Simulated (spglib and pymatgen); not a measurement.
Space group P2₁/c (No. 14); a = 5.7365 Å, b = 5.6753 Å, c = 9.8717 Å, α = γ = 90.00°, β = 125.43°

```csv
atom,site,symmetry,x,y,z
Sr,4e,1,0.2534,0.0129,0.2500
Zn,2c,-1,0.0000,0.0000,0.5000
W,2b,-1,0.5000,0.5000,0.5000
O,4e,1,0.3099,0.2595,0.0297
O,4e,1,0.2719,0.7794,0.0300
O,4e,1,0.2038,0.4947,0.2610
```

Q: With the formal charges Sr +2, Zn +2, W +6, O -2, give the electrostatic site potentials and the Ewald energy per formula unit.

A: Ewald energy -388.18 eV per Sr2ZnWO6 (-37454 kJ/mol). Potentials: Sr (4e) -19.73 V, Zn (2c) -28.53 V, W (2b) -58.94 V, O (4e at 0.310, 0.260, 0.030) 23.89 V, O (4e at 0.272, 0.779, 0.030) 23.89 V, O (4e at 0.204, 0.495, 0.261) 23.89 V (zero of potential: the cell average). This is the point-charge term alone, without repulsion, polarisation or covalency.

Coordinates from mp-1105272 of the Materials Project (computed, not measured). By spglib and pymatgen, symprec 0.01 Å.
